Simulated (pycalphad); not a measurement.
## Phase fractions of Y-64.2Mg (at.%)

Computed with pycalphad from the COST 507 light-alloy database (1999), at 1 atm. The data set is of 1999 and partly superseded. Amounts are mole fractions of atoms. Kinetics are ignored, which matters at the lower temperatures.

```csv
T (°C),LIQUID,MGY_GAMMA,MG2Y
897,1.000,-,-
817,0.661,0.339,-
737,-,[?],[?]
657,-,[?],[?]
577,-,0.160,0.840
497,-,0.156,0.844
417,-,0.153,0.847
337,-,0.151,0.849
257,-,0.149,0.851
177,-,0.149,0.851
97,-,0.148,0.852
```

Q: Some entries are withheld; supply them.

A: 
- 737, MGY_GAMMA: 0.171
- 737, MG2Y: 0.829
- 657, MGY_GAMMA: 0.165
- 657, MG2Y: 0.835

Database names, with the compositions (at.%) that they take in these runs: MGY_GAMMA: Mg 50-53 Y 47-50; MG2Y: Mg 67 Y 33.
